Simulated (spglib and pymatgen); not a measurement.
Simulated powder pattern, Fe Kα, λ = 1.93735 Å (kinematic, ideal powder, no thermal factors, no anomalous dispersion; the 14 strongest lines at most, above 1 %, up to 2θ = 90°):

```tsv
2θ (°)	I/Imax (%)
24.03	9.4
37.49	32
38.71	5.7
45.51	15
46.08	100
49.21	54
58.16	5.1
62.09	4.4
69.26	18
72.14	18
83.02	8.0
84.26	6.9
89.57	9.6
89.98	33
```

### Question
Which structure gives this pattern?
(A) SmInCu4, F-43m (No. 216), a = b = c = 7.2351 Å, α = β = γ = 90.00°
(B) SmBRh3, Pm-3m (No. 221), a = b = c = 4.2088 Å, α = β = γ = 90.00°
(C) SmIn5Rh, P4/mmm (No. 123), a = b = 4.6532 Å, c = 7.5138 Å, α = β = γ = 90.00°
(D) Sm2InNi2, Cmmm (No. 65), a = 3.9066 Å, b = 14.3645 Å, c = 3.7870 Å, α = β = γ = 90.00°

### Answer
C, SmIn5Rh, P4/mmm (No. 123), a = b = 4.6532 Å, c = 7.5138 Å, α = β = γ = 90.00°

Other candidates: Sm2InNi2, DFT-relaxed, Materials Project mp-1070631; SmInCu4, DFT-relaxed, Materials Project mp-1206095; SmBRh3, DFT-relaxed, Materials Project mp-4982.

Structure: Materials Project mp-1206468, relaxed with DFT. Worked out with spglib and pymatgen to 0.01 Å.
